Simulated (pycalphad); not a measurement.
Phase fractions of Ti-10.75Mn (at.%)

Computed with pycalphad from the COST 507 light-alloy database (1999), at 1 atm. The data set is of 1999 and partly superseded. Amounts are mole fractions of atoms. Kinetics are ignored, which matters at the lower temperatures.

```tsv
T (K)	liquid	bcc	hcp	ALPHA_TIMN
1850	1.000	-	-	-
1750	0.485	0.515	-	-
1650	-	1.000	-	-
900	-	0.816	0.184	-
800	-	-	0.790	0.210
700	-	-	0.787	0.213
600	-	-	0.786	0.214
500	-	-	0.785	0.215
```

Database names, with the compositions (at.%) that they take in these runs: ALPHA_TIMN: Ti 50 Mn 50.
